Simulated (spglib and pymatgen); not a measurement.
```cif
data_Ho24Pd64Sb32
_chemical_formula_sum 'Ho24 Sb32 Pd64'
_space_group_name_H-M_alt 'Fm-3m'
_space_group_IT_number 225
_space_group_name_Hall '-F 4 2 3'
_cell_length_a 13.15881
_cell_length_b 13.15881
_cell_length_c 13.15881
_cell_angle_alpha 90.000
_cell_angle_beta 90.000
_cell_angle_gamma 90.000
loop_
_atom_site_label
_atom_site_type_symbol
_atom_site_symmetry_multiplicity
_atom_site_Wyckoff_symbol
_atom_site_fract_x
_atom_site_fract_y
_atom_site_fract_z
_atom_site_occupancy
Ho1 Ho 24 e 0.00000 0.00000 0.27388 1
Sb1 Sb 4 a 0.00000 0.00000 0.00000 1
Sb2 Sb 24 d 0.00000 0.25000 0.25000 1
Sb3 Sb 4 b 0.50000 0.50000 0.50000 1
Pd1 Pd 32 f 0.11870 0.11870 0.11870 1
Pd2 Pd 32 f 0.33305 0.33305 0.33305 1
```

Question: List the strongest reflections for neutron radiation (λ = 1.5401 Å).

Answer: Simulated powder pattern, neutron, λ = 1.5401 Å (kinematic, ideal powder, no thermal factors, coherent scattering alone; the 30 strongest lines at most, above 1 %, up to 2θ = 90°):

```csv
2θ (°),d (Å),I/Imax (%),hkl
30.34,2.942,7.2,(420)
33.32,2.686,7.0,(422)
35.41,2.532,33,(511)+(333)
38.66,2.326,100,(440)
40.51,2.224,9.7,(531)
41.11,2.193,8.0,(600)+(442)
43.44,2.081,8.9,(620)
45.13,2.007,9.4,(533)
53.42,1.713,7.1,(731)+(553)
55.83,1.645,14,(800)
57.71,1.596,3.8,(820)+(644)
59.54,1.551,9.2,(660)+(822)
60.90,1.519,9.9,(555)+(751)
63.12,1.471,9.4,(840)
64.44,1.444,10,(753)+(911)
66.59,1.403,4.2,(664)
67.87,1.379,22,(931)
69.97,1.343,48,(844)
71.22,1.323,17,(933)+(771)
74.51,1.272,18,(951)+(773)
74.91,1.266,4.4,(666)+(10 2 2)
77.74,1.227,3.0,(953)
78.14,1.222,7.8,(864)+(10 4 0)
82.92,1.163,24,(880)
84.10,1.150,13,(11 3 1)+(971)
84.50,1.145,4.3,(10 4 4)+(882)
86.07,1.128,5.2,(866)+(10 6 0)
87.25,1.116,5.5,(973)+(11 3 3)
87.64,1.112,4.9,(10 6 2)
89.21,1.097,5.6,(12 0 0)+(884)
```

The structure is the DFT-relaxed one (GGA, GGA+U or r2SCAN) of Materials Project entry mp-1212316. Worked out with spglib and pymatgen to 0.01 Å.
